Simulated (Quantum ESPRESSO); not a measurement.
What a tighter setting buys: ecutwfc, SiO2 (Cm, 36 atoms in the cell)

Cell: a = 9.1811 Å, b = 9.1811 Å, c = 8.9316 Å, α = 98.71°, β = 98.71°, γ = 110.87°.

Method: PBEsol, GBRV 1.5 ultrasoft (PBESOL) pseudopotentials (plane waves; Quantum ESPRESSO).

Base settings: ecutwfc = 40 Ry; ecutrho = 200 Ry; occupations = smearing; smearing = gaussian; degauss = 0.000734986 Ry; potentials = {Si: si_pbesol_v1.uspp.F.UPF, O: o_pbesol_v1.2.uspp.F.UPF}; K_POINTS = automatic 2 2 2 0 0 0; conv_thr = 1e-11 Ry; mixing_beta = 0.3.

Misses are taken against the tightest run, 52 Ry (ecutrho: 200 Ry → 260 Ry), which need not be fully converged itself. The energy is the free energy per atom.

The count of work is k-points × plane waves × bands × iterations; it is no time, and leaves out set-up, grids and terms that scale otherwise. Core times come from one kind of shared machine and are given to one figure; runs under 30 s give none.

The starting cell comes from a database of computed structures (which also holds hypothetical and non-ambient phases and stackings), without a prior relaxation at this level.

The runs (ecutwfc): 16 Ry (ecutrho: 200 Ry → 80 Ry) | 20 Ry (ecutrho: 200 Ry → 100 Ry) | 24 Ry (ecutrho: 200 Ry → 120 Ry) | 28 Ry (ecutrho: 200 Ry → 140 Ry) | 32 Ry (ecutrho: 200 Ry → 160 Ry) | 36 Ry (ecutrho: 200 Ry → 180 Ry) | 40 Ry | 46 Ry (ecutrho: 200 Ry → 230 Ry) | 52 Ry (ecutrho: 200 Ry → 260 Ry).

### Question
Which is the coarsest setting among those run that, with all tighter ones, holds the energy within 20 meV/atom of the reference, and what does it save?

### Answer
36 Ry (ecutrho: 200 Ry → 180 Ry), off by 8.4 meV/atom; its saving against the reference is no more than about a factor of 2 in the count of work.

### Question
For at most 0.3 times the reference's count of work, which run misses the energy least?

### Answer
20 Ry (ecutrho: 200 Ry → 100 Ry), with a miss of 2000 meV/atom at a count of 0.27.

### Question
What does the step from 16 Ry (ecutrho: 200 Ry → 80 Ry) to 46 Ry (ecutrho: 200 Ry → 230 Ry) buy?

### Answer
It takes the miss in the energy from 6000 to 3.3 meV/atom, for 3.5 times the count of work and roughly 5 times the time.

| ecutwfc | energy less reference (meV/atom) | pressure less reference (GPa) | largest difference in the force on any atom (eV/Å) | count of work / reference | core time / reference (rough) |
|---|---|---|---|---|---|
| 16 Ry (ecutrho: 200 Ry → 80 Ry) | 5992.77 | -132.11 | 1.281 | 0.24 | 0.1 |
| 20 Ry (ecutrho: 200 Ry → 100 Ry) | 2039.85 | -63.35 | 0.156 | 0.27 | 0.1 |
| 24 Ry (ecutrho: 200 Ry → 120 Ry) | 653.71 | -26.89 | 0.031 | 0.33 | 0.4 |
| 28 Ry (ecutrho: 200 Ry → 140 Ry) | 178.24 | -9.62 | 0.035 | 0.39 | 0.4 |
| 32 Ry (ecutrho: 200 Ry → 160 Ry) | 38.99 | -2.66 | 0.004 | 0.48 | 0.5 |
| 36 Ry (ecutrho: 200 Ry → 180 Ry) | 8.44 | -0.38 | 0.002 | 0.58 | 0.4 |
| 40 Ry | 4.50 | 0.15 | 0.003 | 0.72 | 0.4 |
| 46 Ry (ecutrho: 200 Ry → 230 Ry) | 3.31 | 0.05 | 0.003 | 0.83 | 0.6 |
| 52 Ry (ecutrho: 200 Ry → 260 Ry) | 0.00 | 0.00 | 0.000 | 1.0 | 1 |

The last two settings still differ by 3.3 meV/atom, so the table cannot show that the reference is converged.
